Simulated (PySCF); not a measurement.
Gas-phase reaction: SiH2(NH2)2 + 2 N ⇌ H2SiNH + 3 NH

Energies from PySCF, thermal terms from the rigid-rotor harmonic-oscillator model, ideal gas at 1 bar. † marks an energy on the PBE0/def2-TZVP geometry and frequencies; other levels use their own. CCSD(T) freezes the core. Open shells (unrestricted): N (multiplicity 4), NH (multiplicity 3); the rest are closed-shell singlets. B3LYP is the form with VWN-RPA correlation. SiH2(NH2)2, H2SiNH: computed as isolated molecules; such fragments, hydroxides, amides, oligomers or adducts are transient or little studied in the gas. CCSD(T) isn't extrapolated to the basis-set limit. Warning, large T1 diagnostic: H2SiNH (CCSD(T)/def2-SVP†).

| level | ΔH°(298 K), kJ |
|---|---|
| B3LYP/def2-TZVP† | ? |
| BLYP/def2-TZVP† | 341 |
| CCSD(T)/def2-SVP† | 445 |
| PBE/def2-SVP | 385 |
| PBE0/def2-QZVP† | ? |
| ωB97X-V/def2-TZVP† | ? |

Task: Some entries are withheld; supply them.

Result: 
- B3LYP/def2-TZVP†, ΔH°(298 K), kJ: 384
- PBE0/def2-QZVP†, ΔH°(298 K), kJ: 414
- ωB97X-V/def2-TZVP†, ΔH°(298 K), kJ: 441
